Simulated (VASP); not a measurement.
# Lattice of ZrNi2 across functionals and dispersion corrections, part 2 of 3

Aim: relax ZrNi2 at several levels and hold each cell against experiment. The start is a cell from a database of measured crystal structures.

VASP 6.6.1, plane waves and PAW; the level of theory is named at each step.

Still holding for the runs below: The k-mesh is coarse for a metal.

So far. Step 2 (Relaxation with PBEsol): It ends with forces that vanish by symmetry and a pressure of -0.03 GPa. The volume lies -1.8 % from that of the database's start, which holds the thermal and zero-point expansion of its experiment. The conventional cell has a = 6.873 Å.

### Step 3. Relaxation with LDA

This step: LDA, spin-polarised from a ferromagnetic start; plane waves and PAW (Zr_sv, Ni) (VASP 6.6.1).

LDA, the lowest rung, knows the local density alone.

The input, INCAR:

```
SYSTEM = ZrNi2
PREC = Accurate
ENCUT = 520
EDIFF = 1E-06
NELM = 100
ISMEAR = -1
SIGMA = 0.05
LREAL = .FALSE.
ALGO = Normal
GGA = CA
NBANDS = 45
ISPIN = 2
MAGMOM = 0 0 1 1 1 1
LASPH = .TRUE.
LMAXMIX = 4
LORBIT = 11
LWAVE = .FALSE.
LCHARG = .FALSE.
KPAR = 2
IBRION = 2
NSW = 60
ISIF = 3
EDIFFG = -0.01
```

The input, POSCAR:

```
ZrNi2
1.0
    0.0000000000      3.4577500000      3.4577500000
    3.4577500000      0.0000000000      3.4577500000
    3.4577500000      3.4577500000      0.0000000000
Zr Ni
2 4
Direct
    0.0000000000      0.0000000000      0.0000000000
    0.2500000000      0.2500000000      0.2500000000
    0.6250000000      0.6250000000      0.6250000000
    0.1250000000      0.6250000000      0.6250000000
    0.6250000000      0.6250000000      0.1250000000
    0.6250000000      0.1250000000      0.6250000000
```

The input, KPOINTS:

```
Automatic mesh
0
Gamma
6 6 6
0 0 0
```

The projector-augmented-wave data sets are Zr_sv and Ni (PBE family, release 64).

Command:

```sh
> mpirun -np 2 vasp_std
```

Log:

```text
[banner, memory and clock lines left out]
running    2 mpi-ranks, on    1 nodes
 distrk:  each k-point on    1 cores,    2 groups
 distr:  one band on    1 cores,    1 groups

 POSCAR found type information on POSCAR ZrNi
 POSCAR found :  2 types and       6 ions
 [... a notice as in an earlier step ...]

 LDA part: xc-table for (Slater(with rela. corr.)+CA(PZ))
 , standard interpolation
 POSCAR, INCAR and KPOINTS ok, starting setup
 FFT: planning ... GRIDC
 FFT: planning ... GRID_SOFT
 FFT: planning ... GRID
 WAVECAR not read
 entering main loop
       N       E                     dE             d eps       ncg     rms          rms(c)
DAV:   1     0.660387631392E+03    0.66039E+03   -0.29082E+04  2880   0.184E+03
DAV:   2     0.200537041778E+02   -0.64033E+03   -0.60574E+03  2893   0.442E+02
DAV:   3    -0.480893484463E+02   -0.68143E+02   -0.62550E+02  3176   0.162E+02
DAV:   4    -0.552139130062E+02   -0.71246E+01   -0.70313E+01  4896   0.365E+01
DAV:   5    -0.554705957658E+02   -0.25668E+00   -0.25621E+00  3885   0.693E+00    0.373E+01
DAV:   6    -0.732346961451E+02   -0.17764E+02   -0.12071E+02  3822   0.141E+02    0.429E+01
DAV:   7    -0.480781909232E+02    0.25157E+02   -0.44306E+01  3467   0.749E+01    0.722E+00
DAV:   8    -0.486602008640E+02   -0.58201E+00   -0.61340E+00  4142   0.189E+01    0.116E+01
DAV:   9    -0.477233946344E+02    0.93681E+00   -0.21657E+00  4165   0.171E+01    0.194E+00
DAV:  10    -0.477149873242E+02    0.84073E-02   -0.12005E-01  3447   0.237E+00    0.123E+00
DAV:  11    -0.477103679342E+02    0.46194E-02   -0.30244E-02  4007   0.103E+00    0.436E-01
DAV:  12    -0.477102739042E+02    0.94030E-04   -0.33199E-03  4008   0.331E-01    0.239E-01
DAV:  13    -0.477102305151E+02    0.43389E-04   -0.61970E-04  3405   0.172E-01    0.127E-01
DAV:  14    -0.477101399214E+02    0.90594E-04   -0.57458E-05  4093   0.606E-02    0.654E-02
DAV:  15    -0.477101054139E+02    0.34508E-04   -0.20296E-05  4285   0.388E-02    0.336E-02
DAV:  16    -0.477100943152E+02    0.11099E-04   -0.90939E-06  3930   0.316E-02    0.768E-03
DAV:  17    -0.477100939448E+02    0.37047E-06   -0.31277E-06  2828   0.106E-02
   1 F= -.47710094E+02 E0= -.47685125E+02  d E =-.477101E+02  mag=    -0.0001
 curvature:   0.00 expect dE= 0.000E+00 dE for cont linesearch  0.000E+00
 trial: gam= 0.00000 g(F)=  0.182E-47 g(S)=  0.436E+00 ort = 0.000E+00 (trialstep = 0.100E+01)
 search vector abs. value=  0.436E+00
 bond charge predicted
       N       E                     dE             d eps       ncg     rms          rms(c)
DAV:   1    -0.612953104497E+02   -0.13585E+02   -0.16160E+02  3358   0.116E+02    0.436E+01
DAV:   2    -0.922521548927E+02   -0.30957E+02   -0.18986E+02  3587   0.201E+02    0.577E+01
DAV:   3    -0.498229110849E+02    0.42429E+02   -0.75712E+01  3520   0.900E+01    0.120E+01
DAV:   4    -0.476782369209E+02    0.21447E+01   -0.85800E+00  4310   0.257E+01    0.645E+00
DAV:   5    -0.476610805325E+02    0.17156E-01   -0.26092E+00  4408   0.133E+01    0.507E+00
DAV:   6    -0.476150944984E+02    0.45986E-01   -0.24629E-01  3858   0.565E+00    0.236E+00
DAV:   7    -0.476412956279E+02   -0.26201E-01   -0.17162E-01  4612   0.145E+00    0.666E-01
DAV:   8    -0.476384378346E+02    0.28578E-02   -0.61852E-03  3966   0.647E-01    0.349E-01
DAV:   9    -0.476380745294E+02    0.36331E-03   -0.86628E-04  3966   0.245E-01    0.179E-01
DAV:  10    -0.476377495390E+02    0.32499E-03   -0.51791E-04  3834   0.301E-01    0.205E-02
DAV:  11    -0.476377565816E+02   -0.70426E-05   -0.74566E-05  3107   0.420E-02    0.180E-02
DAV:  12    -0.476377538632E+02    0.27184E-05   -0.51583E-06  3536   0.150E-02    0.889E-03
DAV:  13    -0.476377536518E+02    0.21142E-06   -0.90554E-07  1655   0.119E-02
   2 F= -.47637754E+02 E0= -.47610540E+02  d E =0.723403E-01  mag=     0.0000
[...]
3 F= -.47809860E+02 E0= -.47783965E+02  d E =-.997660E-01  mag=     0.0000
 curvature:  -0.21 expect dE=-0.245E-04 dE for cont linesearch -0.245E-04
 ZBRENT: interpolating
 opt :   0.4500  next Energy=   -47.809883 (dE=-0.998E-01)
 bond charge predicted
       N       E                     dE             d eps       ncg     rms          rms(c)
DAV:   1    -0.478109167870E+02   -0.10565E-02   -0.12491E-02  3332   0.108E+00    0.360E-01
DAV:   2    -0.478163521345E+02   -0.54353E-02   -0.18410E-02  3722   0.173E+00    0.778E-01
DAV:   3    -0.478098938087E+02    0.64583E-02   -0.91620E-03  3484   0.130E+00    0.694E-02
DAV:   4    -0.478098752964E+02    0.18512E-04   -0.46617E-04  3774   0.111E-01    0.455E-02
DAV:   5    -0.478098683286E+02    0.69678E-05   -0.31975E-05  4086   0.313E-02    0.221E-02
DAV:   6    -0.478098696082E+02   -0.12795E-05   -0.62450E-06  4038   0.151E-02    0.113E-02
DAV:   7    -0.478098692736E+02    0.33456E-06   -0.12944E-06  1972   0.130E-02
   4 F= -.47809869E+02 E0= -.47783955E+02  d E =-.997753E-01  mag=     0.0000
 curvature:  -0.19 expect dE=-0.744E-05 dE for cont linesearch -0.744E-05
 trial: gam= 0.00000 g(F)=  0.284E-45 g(S)=  0.385E-04 ort =-0.410E-02 (trialstep = 0.890E+00)
 search vector abs. value=  0.385E-04
 reached required accuracy - stopping structural energy minimisation
```

It took 2.1 min on 2 MPI ranks of AMD EPYC 9R45, shared host; peak memory 0.44 GiB.

OUTCAR, selected parts (step 3):

```text
 Found     16 irreducible k-points:

   NELECT =      64.0000    total number of electrons

 E-fermi :  10.6646

 spin component 1
 k-point     1 :       0.0000    0.0000    0.0000
  band No.  band energies     occupation
    ...
     30       9.7975      1.00000
     31       9.7975      1.00000
     32      10.3757      0.99692
     33      10.3757      0.99692
     34      10.3757      0.99692
     35      11.2657      0.00001
     36      11.4912      0.00000
     37      11.4912      0.00000
     38      11.4912      0.00000
     39      15.0292      0.00000
    ...

 k-point     2 :       0.1667    0.0000    0.0000
  band No.  band energies     occupation
    ...
     31       9.8335      1.00000
     32      10.1453      0.99997
     33      10.3756      0.99692
     34      10.6501      0.57204
     35      10.6501      0.57203
     36      11.4115      0.00000
     37      11.4115      0.00000
     38      12.7086      0.00000
     39      14.8736      0.00000
     40      14.8736      0.00000
    ...

 k-point     3 :       0.3333    0.0000    0.0000
  band No.  band energies     occupation
    ...
     29       9.4127      1.00000
     30      10.2871      0.99947
     31      10.3756      0.99692
     32      10.4997      0.96435
     33      10.4997      0.96435
     34      10.7460      0.16422
     35      10.7460      0.16422
     36      11.4500      0.00000
     37      11.4500      0.00000
     38      13.0031      0.00000
    ...

 k-point     4 :       0.5000    0.0000    0.0000
  band No.  band energies     occupation
    ...
     28       9.4509      1.00000
     29       9.4509      1.00000
     30      10.3755      0.99693
     31      10.3891      0.99597
     32      10.3891      0.99597
     33      11.0991      0.00017
     34      11.2671      0.00001
     35      11.2671      0.00001
     36      11.4298      0.00000
     37      11.4298      0.00000
    ...

  Total        0.0399407      0.0399407      0.0399407      0.0000000      0.0000000      0.0000000
  in kB        0.8107951      0.8107951      0.8107951      0.0000000      0.0000000      0.0000000
  external PRESSURE =       0.8107951 kB  Pullay stress =       0.0000000 kB

  energy-cutoff  :      520.00
  volume of cell :       78.93
      direct lattice vectors                 reciprocal lattice vectors
     0.000000000  3.404566538  3.404566538    -0.146861574  0.146861574  0.146861574
     3.404566538 -0.000000000  3.404566538     0.146861574 -0.146861574  0.146861574
     3.404566538  3.404566538 -0.000000000     0.146861574  0.146861574 -0.146861574

 POSITION                                       TOTAL-FORCE (eV/Angst)
 -----------------------------------------------------------------------------------
      0.00000      3.40457      3.40457         0.000000      0.000000      0.000000
      1.70228      1.70228      1.70228        -0.000000     -0.000000     -0.000000
      4.25571      4.25571      4.25571         0.000000     -0.000000     -0.000000
      4.25571      2.55342      2.55342         0.000000     -0.000000     -0.000000
      2.55342      2.55342      4.25571         0.000000     -0.000000     -0.000000
      2.55342      4.25571      2.55342         0.000000     -0.000000     -0.000000
 -----------------------------------------------------------------------------------
    total drift:                               -0.000000     -0.000000      0.000000

  FREE ENERGIE OF THE ION-ELECTRON SYSTEM (eV)
  ---------------------------------------------------
  free  energy   TOTEN  =       -47.8098692736 eV

  energy  without entropy=      -47.7580414146  energy(sigma->0) =      -47.78395534

 total charge
# of ion       s       p       d       tot
------------------------------------------
    1        2.253   5.985   1.678   9.915
    2        2.253   5.985   1.678   9.915
    3        0.563   0.584   8.346   9.493
    4        0.563   0.584   8.346   9.493
    5        0.563   0.584   8.346   9.493
    6        0.563   0.584   8.346   9.493
--------------------------------------------------
tot          6.759  14.306  36.738  57.804

 magnetization (x)
# of ion       s       p       d       tot
------------------------------------------
    1       -0.000   0.000  -0.000  -0.000
    2       -0.000   0.000  -0.000  -0.000
    3        0.000   0.000   0.000   0.000
    4        0.000   0.000   0.000   0.000
    5        0.000   0.000   0.000   0.000
    6        0.000   0.000   0.000   0.000
--------------------------------------------------
tot         -0.000   0.000   0.000   0.000

[... 9 parts as in an earlier step ...]

[... 6 further parts left out ...]
```

The PAW data sets were made with PBE, though LDA sets exist; this is a small mismatch.

The steps of the relaxation:

| step | energy less that of the first step (eV) | largest force (eV/Å) | pressure (GPa) | volume (Å³) |
| --- | --- | --- | --- | --- |
| 1 | 0.0000 | 0.0000 | -8.24 | 82.68 |
| 2 | 0.0723 | 0.0000 | 13.06 | 74.49 |
| 3 | -0.0998 | 0.0000 | -0.14 | 79.00 |
| 4 | -0.0998 | 0.0000 | 0.08 | 78.93 |

| conventional cell, symmetrised | before | after | change |
| --- | --- | --- | --- |
| a (Å) | 6.915 | 6.809 | -1.5 % |
| b (Å) | 6.915 | 6.809 | -1.5 % |
| c (Å) | 6.915 | 6.809 | -1.5 % |
| volume (Å³/atom) | 13.78 | 13.15 | -4.5 % |

The relaxed structure:

```cif
data_structure
_symmetry_space_group_name_H-M 'P 1'
_symmetry_Int_Tables_number 1
_cell_length_a 4.8148
_cell_length_b 4.8148
_cell_length_c 4.8148
_cell_angle_alpha 60.000
_cell_angle_beta 60.000
_cell_angle_gamma 60.000
_cell_volume 78.93
loop_
_atom_site_label
_atom_site_type_symbol
_atom_site_fract_x
_atom_site_fract_y
_atom_site_fract_z
_atom_site_occupancy
Zr1 Zr 0.00000 0.00000 0.00000 1
Zr2 Zr 0.25000 0.25000 0.25000 1
Ni3 Ni 0.62500 0.62500 0.62500 1
Ni4 Ni 0.12500 0.62500 0.62500 1
Ni5 Ni 0.62500 0.62500 0.12500 1
Ni6 Ni 0.62500 0.12500 0.62500 1
```

Numbers from this step:

* free energy (TOTEN): -47.81 eV
* energy at zero smearing: -47.78 eV
* Fermi energy: 10.66 eV
* pressure: 0.08108 GPa
* SCF cycles over all ionic steps: 48

It ends at 13.15 Å³/atom, -4.5 % from the start, with 0.08 GPa left. The conventional cell has a = 6.809 Å.

### Step 4. Relaxation with PBE

This step: PBE, spin-polarised from a ferromagnetic start; plane waves and PAW (Zr_sv, Ni) (VASP 6.6.1).

PBE, the usual starting point, adds the gradient of the density.

Changes to INCAR since step 3:

```diff
@@ -9,3 +9,3 @@
 ALGO = Normal
-GGA = CA
+GGA = PE
 NBANDS = 45
```

POSCAR is that of step 3.

KPOINTS is that of step 3.

Command:

```sh
> mpirun -np 2 vasp_std
```

Log:

```text
[banner, memory and clock lines left out]
running    2 mpi-ranks, on    1 nodes
[...]
LDA part: xc-table for (Slater+PW92), standard interpolation
 POSCAR, INCAR and KPOINTS ok, starting setup
[...]
entering main loop
       N       E                     dE             d eps       ncg     rms          rms(c)
DAV:   1     0.666952216181E+03    0.66695E+03   -0.29162E+04  2880   0.185E+03
DAV:   2     0.270242502075E+02   -0.63993E+03   -0.60565E+03  2893   0.443E+02
DAV:   3    -0.403705276372E+02   -0.67395E+02   -0.61914E+02  3202   0.161E+02
DAV:   4    -0.474500749489E+02   -0.70795E+01   -0.69899E+01  4902   0.361E+01
[...]
DAV:  15    -0.414542873230E+02    0.30813E-04   -0.13753E-05  4419   0.337E-02    0.309E-02
DAV:  16    -0.414542762684E+02    0.11055E-04   -0.69117E-06  3661   0.278E-02    0.857E-03
DAV:  17    -0.414542755546E+02    0.71375E-06   -0.17217E-06  2219   0.801E-03
   1 F= -.41454276E+02 E0= -.41430193E+02  d E =-.414543E+02  mag=    -0.0002
[...]
DAV:  10    -0.414451083908E+02   -0.56685E-06   -0.57575E-06  3451   0.151E-02
   2 F= -.41445108E+02 E0= -.41421420E+02  d E =0.916716E-02  mag=    -0.0000
 trial-energy change:    0.009167  1 .order    0.005058   -0.115435    0.125551
 step:   0.4537(harm=  0.4790)  dis= 0.00000  next Energy=   -41.480076 (dE=-0.258E-01)
[...]
N       E                     dE             d eps       ncg     rms          rms(c)
DAV:   1    -0.426047015695E+02   -0.11596E+01   -0.12209E+01  3296   0.327E+01    0.123E+01
DAV:   2    -0.494467075009E+02   -0.68420E+01   -0.23012E+01  3662   0.639E+01    0.251E+01
DAV:   3    -0.415370815667E+02    0.79096E+01   -0.10723E+01  3468   0.411E+01    0.265E+00
DAV:   4    -0.415232930973E+02    0.13788E-01   -0.10440E+00  4462   0.698E+00    0.276E+00
[...]
DAV:  10    -0.414794538720E+02    0.89182E-05   -0.13126E-05  4432   0.351E-02    0.966E-03
DAV:  11    -0.414794525729E+02    0.12991E-05   -0.19305E-06  2126   0.116E-02    0.875E-04
DAV:  12    -0.414794525646E+02    0.83519E-08   -0.48027E-07  1585   0.516E-03
   3 F= -.41479453E+02 E0= -.41455656E+02  d E =-.251770E-01  mag=    -0.0000
[...]
reached required accuracy - stopping structural energy minimisation
```

Wall time 2.2 min (2 MPI ranks); peak memory 0.53 GiB; 3.9 min of CPU time.

Parts of OUTCAR (step 4):

```text
  Total        0.0326801      0.0326801      0.0326801     -0.0000000     -0.0000000      0.0000000
  in kB        0.6183417      0.6183417      0.6183417     -0.0000000     -0.0000000      0.0000000
  external PRESSURE =       0.6183417 kB  Pullay stress =       0.0000000 kB

 POSITION                                       TOTAL-FORCE (eV/Angst)
 -----------------------------------------------------------------------------------
      0.00000     -0.00000      0.00000        -0.000000     -0.000000      0.000000
      1.74267      1.74267      1.74267         0.000000      0.000000     -0.000000
      4.35668      4.35668      4.35668         0.000000     -0.000000     -0.000000
      4.35668      2.61401      2.61401         0.000000     -0.000000     -0.000000
      2.61401      2.61401      4.35668         0.000000     -0.000000     -0.000000
      2.61401      4.35668      2.61401         0.000000     -0.000000     -0.000000
 -----------------------------------------------------------------------------------
    total drift:                                0.000000      0.000000      0.000000

  FREE ENERGIE OF THE ION-ELECTRON SYSTEM (eV)
  ---------------------------------------------------
  free  energy   TOTEN  =       -41.4794525646 eV

  energy  without entropy=      -41.4318598635  energy(sigma->0) =      -41.45565621

 magnetization (x)
# of ion       s       p       d       tot
------------------------------------------
    1       -0.000  -0.000   0.000   0.000
    2       -0.000  -0.000   0.000   0.000
    3        0.000  -0.000  -0.000  -0.000
    4        0.000  -0.000  -0.000  -0.000
    5        0.000  -0.000  -0.000  -0.000
    6        0.000  -0.000  -0.000  -0.000
--------------------------------------------------
tot         -0.000  -0.000  -0.000  -0.000

[... 2 parts as in an earlier step ...]

[... 2 further parts left out ...]
[key lines of the parts left out:]
E-fermi :  10.0293
```

The steps of the relaxation:

| step | energy less that of the first step (eV) | largest force (eV/Å) | pressure (GPa) | volume (Å³) |
| --- | --- | --- | --- | --- |
| 1 | 0.0000 | 0.0000 | 4.24 | 82.68 |
| 2 | 0.0092 | 0.0000 | -4.38 | 87.12 |
| 3 | -0.0252 | 0.0000 | 0.06 | 84.68 |

| conventional cell, symmetrised | before | after | change |
| --- | --- | --- | --- |
| a (Å) | 6.915 | 6.971 | +0.8 % |
| b (Å) | 6.915 | 6.971 | +0.8 % |
| c (Å) | 6.915 | 6.971 | +0.8 % |
| volume (Å³/atom) | 13.78 | 14.11 | +2.4 % |

Final coordinates:

```xyz
6
Lattice="0.0000 3.4853 3.4853 3.4853 0.0000 3.4853 3.4853 3.4853 0.0000" Properties=species:S:1:pos:R:3 pbc="T T T"
Zr    0.0000    0.0000    0.0000
Zr    1.7427    1.7427    1.7427
Ni    4.3567    4.3567    4.3567
Ni    4.3567    2.6140    2.6140
Ni    2.6140    2.6140    4.3567
Ni    2.6140    4.3567    2.6140
```

It ends at 14.11 Å³/atom, +2.4 % from the start, with 0.06 GPa left. The conventional cell has a = 6.971 Å.

### Step 5. Relaxation with r2SCAN

This step: r2SCAN, spin-polarised from a ferromagnetic start; plane waves and PAW (Zr_sv, Ni) (VASP 6.6.1).

r2SCAN adds the kinetic-energy density, costs more than a GGA and is run with LASPH.

Changes to INCAR since step 4:

```diff
@@ -9,3 +9,4 @@
 ALGO = Normal
-GGA = PE
+METAGGA = R2SCAN
+LASPH = .TRUE.
 NBANDS = 45
@@ -13,3 +14,2 @@
 MAGMOM = 0 0 1 1 1 1
-LASPH = .TRUE.
 LMAXMIX = 4
```

POSCAR is that of step 4.

KPOINTS is that of step 4.

Command:

```sh
> mpirun -np 2 vasp_std
```

Log:

```text
[banner, memory and clock lines left out]
running    2 mpi-ranks, on    1 nodes
[...]
[... a notice as in an earlier step ...]

 LDA part: xc-table for (None), standard interpolation
 POSCAR, INCAR and KPOINTS ok, starting setup
[...]
entering main loop
       N       E                     dE             d eps       ncg     rms          rms(c)
DAV:   1     0.616567770345E+03    0.61657E+03   -0.29999E+04  2880   0.190E+03
DAV:   2    -0.396551504734E+02   -0.65622E+03   -0.62071E+03  2893   0.456E+02
DAV:   3    -0.110951410978E+03   -0.71296E+02   -0.65829E+02  3245   0.168E+02
DAV:   4    -0.120137072880E+03   -0.91857E+01   -0.90475E+01  5046   0.388E+01
[...]
DAV:  15    -0.956730328574E+02    0.28245E-05   -0.15804E-05  3775   0.455E-02    0.125E-02
DAV:  16    -0.956730315971E+02    0.12603E-05   -0.96192E-06  3283   0.356E-02    0.103E-02
DAV:  17    -0.956730324318E+02   -0.83467E-06   -0.34706E-06  2542   0.163E-02
   1 F= -.95673032E+02 E0= -.95653109E+02  d E =-.956730E+02  mag=     0.0021
[...]
reached required accuracy - stopping structural energy minimisation
```

Run time: 3.1 min. Hardware: 2 MPI ranks; peak memory 0.56 GiB; 5.9 min of CPU time.

Parts of OUTCAR (step 5):

```text
  Total       -0.0591133     -0.0591133     -0.0591133     -0.0000000     -0.0000000      0.0000000
  in kB       -1.1454734     -1.1454734     -1.1454734     -0.0000000     -0.0000000      0.0000000
  external PRESSURE =      -1.1454734 kB  Pullay stress =       0.0000000 kB

 POSITION                                       TOTAL-FORCE (eV/Angst)
 -----------------------------------------------------------------------------------
      0.00000      0.00000      0.00000         0.000000      0.000000      0.000000
      1.72887      1.72887      1.72887        -0.000000     -0.000000     -0.000000
      4.32219      4.32219      4.32219        -0.000000     -0.000000      0.000000
      4.32219      2.59331      2.59331        -0.000000     -0.000000      0.000000
      2.59331      2.59331      4.32219        -0.000000     -0.000000     -0.000000
      2.59331      4.32219      2.59331        -0.000000     -0.000000     -0.000000
 -----------------------------------------------------------------------------------
    total drift:                                0.000000      0.000000      0.000000

  FREE ENERGIE OF THE ION-ELECTRON SYSTEM (eV)
  ---------------------------------------------------
  free  energy   TOTEN  =       -95.6730324318 eV

  energy  without entropy=      -95.6331854051  energy(sigma->0) =      -95.65310892

 magnetization (x)
# of ion       s       p       d       tot
------------------------------------------
    1       -0.000  -0.000  -0.000  -0.001
    2       -0.000  -0.000  -0.000  -0.001
    3       -0.000  -0.000   0.002   0.001
    4       -0.000  -0.000   0.002   0.001
    5       -0.000  -0.000   0.002   0.001
    6       -0.000  -0.000   0.002   0.001
--------------------------------------------------
tot         -0.000  -0.001   0.005   0.004

[... 2 parts as in an earlier step ...]

[... 2 further parts left out ...]
[key lines of the parts left out:]
E-fermi :  10.2832
```

Little changed from the start: no atom moved by 0.005 Å and no cell edge by 0.1 %.

It ends at 13.78 Å³/atom, under 0.05 % from the start, with -0.11 GPa left. The conventional cell has a = 6.915 Å.

[end of part 2 of 3]

[Lines on the potential files, build, host, timing and source positions are cut from VASP's logs without a mark.]

[Logs are printed without paths, hosts, clocks, repeated set-up lines and the standing remarks that a program may print on its own settings, such as how far it seeks lower states.]

[Hosts, paths, dates, database ids (printed as entryN), source tags and the programs' standing remarks are cut or masked in the printed files.]

[A measured line is paired with the nearest computed mode of its activity, which favours agreement.]

[In band tables of VASP the shares of atoms and orbitals are scaled to a sum of 1 inside the atoms' spheres.]
